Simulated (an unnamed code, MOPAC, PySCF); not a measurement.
Noncovalent pair: CH5NSe (SMILES C[Se]N) (first 8 atoms) with CH4 (SMILES C); geometry from B3LYP-D3(BJ)/def2-TZVP, rigid monomers moved along the line of their centres of mass till N3···H13 is 2.53 Å.
(charge 0, multiplicity 1):
```csv
atom,x (Å),y (Å),z (Å)
C,-1.5147,-0.5755,-0.8686
Se,-1.0160,-0.3729,1.0252
N,0.7173,-1.0390,1.0469
H,-1.4872,-1.6245,-1.1563
H,-2.5343,-0.2007,-0.9625
H,-0.8530,0.0149,-1.4988
H,0.7408,-2.0110,0.7644
H,1.3270,-0.4958,0.4482
C,-0.0066,-0.0713,4.3205
H,-0.2649,0.9623,4.0923
H,0.5468,-0.1084,5.2586
H,-0.9199,-0.6579,4.4146
H,0.6019,-0.4779,3.5142
```

Interaction energies are E(AB) − E(A) − E(B) at the monomers' geometry in the complex; basis-set methods are counterpoise corrected. Rows marked so take none.

Frozen-core correlation. Filled d and f shells under p-block atoms count as core. Rows in 3-21G carry no dispersion term and start afresh at each structure; the Pople sets are all-electron and without relativity. The state that PM6 reach isn't checked.

Run with the unnamed code (Gaussian orbitals); MOPAC for PM6 (differences of heats of formation); PySCF for 3-21G rows, the dispersion terms. Each number belongs to the level named beside it.

```tsv
level	interaction energy (kJ/mol)
PM6	4.3
HF/3-21G (no counterpoise)	-2.1
PBE/def2-TZVPPD	1.7
PBE0/def2-TZVPPD	1.7
PBE0-D4/def2-TZVPPD	-3.2
wB97X-V/def2-TZVPPD	-2.4
MP2/aug-cc-pVDZ	-1.1
SCS-MP2/aug-cc-pVDZ	1.5
CCSD(T)/aug-cc-pVDZ	?
```

Fill in the missing entries.


- CCSD(T)/aug-cc-pVDZ, interaction energy (kJ/mol): -0.6

The unnamed code is a program for electronic structure.
